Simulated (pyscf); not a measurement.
Single points on ωB97X-D3(BJ)/def2-SVP structures (PySCF, gas phase).

**Question.** Estimate by transition-state theory the rate constant of H₃C–B(F)–F + H₃C–Zn–F -> boron trifluoride (F–B(F)–F) + H₃C–Zn–CH₃ (singlet surface; B–C, F–Zn broken, B–F, C–Zn formed) at 600 K, with ωB97M-D3(BJ)/def2-TZVP energies (ideal gas, 1 atm, RRHO with modes under 100 cm⁻¹ raised to 100, one conformer, R ln 2 for chiral ones without a mode under 150 cm⁻¹; no tunnelling).

**Answer.** The electronic barrier is 17.1 kcal/mol and the thermal terms add +24.5, so ΔG‡ = 41.6 kcal/mol. With k_BT/h = 1.25e+13 s⁻¹ and RT = 1.192 kcal/mol, and a volume of 8.18e-20 cm³ per molecule at 1 atm, k = 7.1e-22 cm³ molecule⁻¹ s⁻¹. Wigner's tunnelling factor for 253i cm⁻¹ would be 1.02. A shift of 1 kcal/mol in the barrier changes k by a factor 2.3. On the reactant side the descent ends in an adduct with a B–F contact, 6.5 kcal/mol under the separated species and 23.7 kcal/mol under the saddle at ωB97X-D3(BJ)/def2-TZVP. What is counted as formed (B–F) is already present as a longer contact in the reactant adduct; forming that adduct is a step of its own. This is the saddle that the search found; another between the same sides may lie lower. Elements up to Kr have no core potential and no relativistic terms here.
